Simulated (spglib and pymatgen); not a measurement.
Space group P6₃mc (No. 186); a = b = 7.3838 Å, c = 6.1907 Å, α = β = 90.00°, γ = 120.00°

```csv
atom,site,symmetry,x,y,z
Cs,2b,3m.,0.6667,0.3333,0.2543
Cr,2a,3m.,0.0000,0.0000,0.0201
Cl,6c,.m.,0.1545,0.3090,0.2695
```

**Question.** List all atoms of the conventional cell.

**Answer.** 10 atoms, in fractional coordinates:

| atom | x | y | z |
|---|---|---|---|
| Cs | 0.3333 | 0.6667 | 0.7543 |
| Cs | 0.6667 | 0.3333 | 0.2543 |
| Cr | 0.0000 | 0.0000 | 0.0201 |
| Cr | 0.0000 | 0.0000 | 0.5201 |
| Cl | 0.1545 | 0.3090 | 0.2695 |
| Cl | 0.1545 | 0.8455 | 0.2695 |
| Cl | 0.3090 | 0.1545 | 0.7695 |
| Cl | 0.6910 | 0.8455 | 0.2695 |
| Cl | 0.8455 | 0.1545 | 0.7695 |
| Cl | 0.8455 | 0.6910 | 0.7695 |

Coordinates from mp-610955 of the Materials Project (computed, not measured). By spglib and pymatgen, symprec 0.01 Å.
